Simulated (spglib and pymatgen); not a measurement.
Space group P2₁/c (No. 14); a = 6.7796 Å, b = 7.2567 Å, c = 12.0620 Å, α = 90.00°, β = 123.10°, γ = 90.00°

```csv
atom,site,symmetry,x,y,z
Na,2b,-1,0.5000,0.5000,0.5000
Na,4e,1,0.7114,0.4196,0.2401
Y,2c,-1,0.0000,0.0000,0.5000
Cl,4e,1,0.0973,0.5664,0.2411
Cl,4e,1,0.2511,0.1938,0.0807
Cl,4e,1,0.3842,0.6797,0.0656
```

Task: Generate every atomic position in the conventional cell.

Result: 20 atoms, in fractional coordinates:

| atom | x | y | z |
|---|---|---|---|
| Na | 0.5000 | 0.0000 | 0.0000 |
| Na | 0.5000 | 0.5000 | 0.5000 |
| Na | 0.2886 | 0.5804 | 0.7599 |
| Na | 0.2886 | 0.9196 | 0.2599 |
| Na | 0.7114 | 0.0804 | 0.7401 |
| Na | 0.7114 | 0.4196 | 0.2401 |
| Y | 0.0000 | 0.0000 | 0.5000 |
| Y | 0.0000 | 0.5000 | 0.0000 |
| Cl | 0.0973 | 0.5664 | 0.2411 |
| Cl | 0.0973 | 0.9336 | 0.7411 |
| Cl | 0.9027 | 0.0664 | 0.2589 |
| Cl | 0.9027 | 0.4336 | 0.7589 |
| Cl | 0.2511 | 0.1938 | 0.0807 |
| Cl | 0.2511 | 0.3062 | 0.5807 |
| Cl | 0.7489 | 0.6938 | 0.4193 |
| Cl | 0.7489 | 0.8062 | 0.9193 |
| Cl | 0.3842 | 0.6797 | 0.0656 |
| Cl | 0.3842 | 0.8203 | 0.5656 |
| Cl | 0.6158 | 0.1797 | 0.4344 |
| Cl | 0.6158 | 0.3203 | 0.9344 |

The structure is the DFT-relaxed one (GGA, GGA+U or r2SCAN) of Materials Project entry mp-31362. (spglib and pymatgen; tolerance 0.01 Å.)
